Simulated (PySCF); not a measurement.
Gas-phase reaction: InCl3.NH3 + 4 InH → 3 InCl + 2 InH3 + NH

Energies from PySCF, thermal terms from the rigid-rotor harmonic-oscillator model, ideal gas at 1 bar. † marks an energy on the PBE0/def2-TZVP geometry and frequencies; other levels use their own. MP2 freezes the core. Open shells (unrestricted): NH (multiplicity 3); the rest are closed-shell singlets. In: scalar-relativistic def2 core potential, no spin-orbit coupling. Adducts (InCl3.NH3) have no counterpoise correction, and HF, PBE, BLYP, B3LYP and PBE0 lack dispersion. InCl3.NH3, InH, InH3: computed as isolated molecules; such fragments, hydroxides, amides, oligomers or adducts are transient or little studied in the gas. MP2 isn't extrapolated to the basis-set limit.

PBE/def2-TZVP† gives ΔH°(298 K) = 232 kJ.

Task: What do MP2/def2-SVP†, M06-2X/def2-TZVP†, PBE/def2-SVP give?

Result: MP2/def2-SVP†: 273 kJ; M06-2X/def2-TZVP†: 262 kJ; PBE/def2-SVP: 261 kJ. For scale, ΔH°(298 K) is 232 kJ at this level, 239 kJ at ωB97M-V/def2-TZVP†, and runs from 90 to 299 kJ over the 16 levels computed.
